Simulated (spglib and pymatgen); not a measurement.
Space group C2/c (No. 15); a = 10.946 Å, b = 10.553 Å, c = 7.451 Å, α = 90.00°, β = 130.56°, γ = 90.00°

```
atom  site  symmetry       x       y       z
----  ----  --------  ------  ------  ------
K       4e         2  0.0000  0.2077  0.7500
Er      4e         2  0.0000  0.2243  0.2500
W       8f         1  0.1969  0.4958  0.2173
O       8f         1  0.3106  0.0669  0.0558
O       8f         1  0.2099  0.1547  0.6194
O       8f         1  0.1317  0.0931  0.1891
O       8f         1  0.0172  0.3886  0.4641
```

Expand the sites to the full conventional cell.

48 atoms, in fractional coordinates:

```csv
atom,x,y,z
K,0.0000,0.2077,0.7500
K,0.0000,0.7923,0.2500
K,0.5000,0.2923,0.2500
K,0.5000,0.7077,0.7500
Er,0.0000,0.2243,0.2500
Er,0.0000,0.7757,0.7500
Er,0.5000,0.2757,0.7500
Er,0.5000,0.7243,0.2500
W,0.1969,0.4958,0.2173
W,0.1969,0.5042,0.7173
W,0.3031,0.0042,0.7827
W,0.3031,0.9958,0.2827
W,0.6969,0.0042,0.7173
W,0.6969,0.9958,0.2173
W,0.8031,0.4958,0.2827
W,0.8031,0.5042,0.7827
O,0.1894,0.4331,0.9442
O,0.1894,0.5669,0.4442
O,0.3106,0.0669,0.0558
O,0.3106,0.9331,0.5558
O,0.6894,0.0669,0.4442
O,0.6894,0.9331,0.9442
O,0.8106,0.4331,0.5558
O,0.8106,0.5669,0.0558
O,0.2099,0.1547,0.6194
O,0.2099,0.8453,0.1194
O,0.2901,0.3453,0.3806
O,0.2901,0.6547,0.8806
O,0.7099,0.3453,0.1194
O,0.7099,0.6547,0.6194
O,0.7901,0.1547,0.8806
O,0.7901,0.8453,0.3806
O,0.1317,0.0931,0.1891
O,0.1317,0.9069,0.6891
O,0.3683,0.4069,0.8109
O,0.3683,0.5931,0.3109
O,0.6317,0.4069,0.6891
O,0.6317,0.5931,0.1891
O,0.8683,0.0931,0.3109
O,0.8683,0.9069,0.8109
O,0.0172,0.3886,0.4641
O,0.0172,0.6114,0.9641
O,0.4828,0.1114,0.5359
O,0.4828,0.8886,0.0359
O,0.5172,0.1114,0.9641
O,0.5172,0.8886,0.4641
O,0.9828,0.3886,0.0359
O,0.9828,0.6114,0.5359
```

The structure is the DFT-relaxed one (GGA, GGA+U or r2SCAN) of Materials Project entry mp-558010. (spglib and pymatgen; tolerance 0.01 Å.)
